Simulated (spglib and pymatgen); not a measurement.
Space group Fd-3m, origin choice 1 (No. 227); a = 8.446 Å, b = 8.446 Å, c = 8.446 Å, α = 90.00°, β = 90.00°, γ = 90.00°

```csv
atom,site,symmetry,x,y,z
Fe,16d,.-3m,0.6250,0.6250,0.6250
Co,8a,-43m,0.0000,0.0000,0.0000
O,32e,.3m,0.3842,0.3842,0.3842
```

Question: How many optical modes are there at Γ, of which symmetry, and which show in IR and Raman spectra?

Answer: Point group m-3m, 14 atoms in the primitive cell, 42 modes. Γ = A1g + Eg + T1g + 3T2g + 2A2u + 2Eu + 5T1u + 2T2u. Acoustic: T1u. IR active: 4T1u. Raman active: A1g + Eg + 3T2g. Silent: T1g + 2A2u + 2Eu + 2T2u. (Labels as in phonopy's character tables, standard setting.)

Structure: Materials Project mp-753222, relaxed with DFT. Worked out with spglib and pymatgen to 0.01 Å.
